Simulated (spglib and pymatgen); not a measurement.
This cell was written in a non-standard basis with a shifted origin.

```yaml
crystal:
  lattice:
    - [7.61023, -1.41462, 2.04342]
    - [-1.85045, -0.55113, 4.84993]
    - [12.76075, -8.20617, -4.82288]
  atoms:
    - { symbol: Cu, position: [0.62363, 0.40195, 0.47620] }
    - { symbol: Nd, position: [0.89303, 0.94955, 0.95730] }
    - { symbol: Nd, position: [0.35423, 0.85435, 0.99510] }
    - { symbol: O, position: [0.80623, 0.51665, 0.85690] }
    - { symbol: O, position: [0.93993, 0.82185, 0.07600] }
    - { symbol: O, position: [0.78753, 0.81075, 0.72900] }
    - { symbol: O, position: [0.44103, 0.28725, 0.09550] }
    - { symbol: O, position: [0.30733, 0.98205, 0.87640] }
    - { symbol: O, position: [0.81723, 0.59855, 0.53830] }
    - { symbol: O, position: [0.20383, 0.90695, 0.71090] }
    - { symbol: O, position: [0.45973, 0.99315, 0.22340] }
    - { symbol: O, position: [0.60543, 0.22485, 0.75200] }
    - { symbol: O, position: [0.43003, 0.20535, 0.41410] }
    - { symbol: O, position: [0.84453, 0.50895, 0.32670] }
    - { symbol: O, position: [0.64183, 0.57905, 0.20040] }
    - { symbol: O, position: [0.40273, 0.29495, 0.62570] }
    - { symbol: O, position: [0.04343, 0.89695, 0.24150] }
    - { symbol: S, position: [0.61003, 0.90395, 0.23410] }
    - { symbol: S, position: [0.63723, 0.89995, 0.71830] }
    - { symbol: Te, position: [0.03573, 0.75105, 0.33070] }
    - { symbol: Te, position: [0.21153, 0.05285, 0.62170] }
```

Question: Find the space group, the conventional cell and the occupied Wyckoff positions.

Answer: Triclinic, point group -1, Pearson symbol aP21; the primitive cell holds 21 atoms. Sites, in one of the equivalent choices of origin:

Space group P-1 (No. 2); a = 5.2201 Å, b = 8.0058 Å, c = 8.2989 Å, α = 61.81°, β = 74.14°, γ = 85.34°

| atom | site | symmetry | x | y | z |
|---|---|---|---|---|---|
| Nd | 2i | 1 | 0.0665 | 0.2495 | 0.0189 |
| Cu | 1b | -1 | 0.0000 | 0.0000 | 0.5000 |
| Te | 2i | 1 | 0.5054 | 0.2666 | 0.3545 |
| S | 2i | 1 | 0.2559 | 0.7443 | 0.2579 |
| O | 2i | 1 | 0.1560 | 0.5833 | 0.2472 |
| O | 2i | 1 | 0.1345 | 0.7443 | 0.4379 |
| O | 2i | 1 | 0.4529 | 0.2576 | 0.7758 |
| O | 2i | 1 | 0.1799 | 0.9161 | 0.0998 |
| O | 2i | 1 | 0.7340 | 0.4367 | 0.1193 |
| O | 2i | 1 | 0.2703 | 0.1851 | 0.2653 |
| O | 2i | 1 | 0.7435 | 0.0714 | 0.3505 |

Structure: Materials Project mp-1190435, relaxed with DFT. (spglib and pymatgen; tolerance 0.01 Å.)
